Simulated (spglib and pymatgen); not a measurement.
Space group Pbcm (No. 57); a = 6.3157 Å, b = 7.1932 Å, c = 11.2133 Å, α = 90.00°, β = 90.00°, γ = 90.00°

```tsv
atom	site	symmetry	x	y	z
Nd	4c	2..	0.6118	0.2500	0.0000
Nd	4d	..m	0.1123	0.0383	0.2500
Si	4c	2..	0.1130	0.2500	0.0000
Te	4d	..m	0.4025	0.4232	0.2500
O	8e	1	0.2676	0.0771	0.0354
O	8e	1	0.0479	0.7696	0.1149
```

Primitive lattice vectors (Å):
```
 6.3157   0.0000   0.0000
 0.0000   7.1932   0.0000
 0.0000   0.0000  11.2133
```

Compute the reciprocal basis b1, b2, b3 (a_i·b_j = 2π δ_ij).

rows in 1/Å:
```
0.9948  0.0000  0.0000
0.0000  0.8735  0.0000
0.0000  0.0000  0.5603
```

Zone volume 0.4869 Å⁻³.

Reduce the Γ-centred 4×3×2 Monkhorst–Pack mesh by symmetry and time reversal: how many points are left?

12 of 24.

The structure is the DFT-relaxed one (GGA, GGA+U or r2SCAN) of Materials Project entry mp-18542. Worked out with spglib and pymatgen to 0.01 Å.
